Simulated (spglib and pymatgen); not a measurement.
MnSeO4: one structure

Here is the system:

```
CELL_PARAMETERS angstrom
      9.28501     0.00000     0.00000
      0.00000     6.94996     0.00000
      0.00000     0.00000     4.98491
ATOMIC_POSITIONS crystal
  Mn 0.00000 0.00000 0.00000
  Mn 0.50000 0.00000 0.50000
  Mn 0.50000 0.50000 0.50000
  Mn 0.00000 0.50000 0.00000
  Se 0.18135 0.75000 0.51877
  Se 0.81865 0.25000 0.48123
  Se 0.31865 0.25000 0.01877
  Se 0.68135 0.75000 0.98123
  O  0.37423 0.44822 0.16543
  O  0.62577 0.55178 0.83457
  O  0.12577 0.55178 0.66543
  O  0.87423 0.44822 0.33457
  O  0.87423 0.05178 0.33457
  O  0.12577 0.94822 0.66543
  O  0.62577 0.94822 0.83457
  O  0.37423 0.05178 0.16543
  O  0.12313 0.75000 0.20248
  O  0.87687 0.25000 0.79752
  O  0.37687 0.25000 0.70248
  O  0.62313 0.75000 0.29752
  O  0.36173 0.75000 0.54598
  O  0.63827 0.25000 0.45402
  O  0.13827 0.25000 0.04598
  O  0.86173 0.75000 0.95402
```

### Question
Find the space group, the conventional cell and the occupied Wyckoff positions.

### Answer
Orthorhombic, point group mmm, Pearson symbol oP24; the primitive cell holds 24 atoms. Sites, in one of the equivalent choices of origin:

Space group Pnma (No. 62); a = 9.285 Å, b = 6.950 Å, c = 4.985 Å, α = β = γ = 90.00°

| atom | site | symmetry | x | y | z |
|---|---|---|---|---|---|
| Mn | 4a | -1 | 0.0000 | 0.0000 | 0.0000 |
| Se | 4c | .m. | 0.3187 | 0.2500 | 0.0188 |
| O | 8d | 1 | 0.3742 | 0.0518 | 0.1654 |
| O | 4c | .m. | 0.1231 | 0.7500 | 0.2025 |
| O | 4c | .m. | 0.1383 | 0.2500 | 0.0460 |

Coordinates from mp-22579 of the Materials Project (computed, not measured). (spglib and pymatgen; tolerance 0.01 Å.)
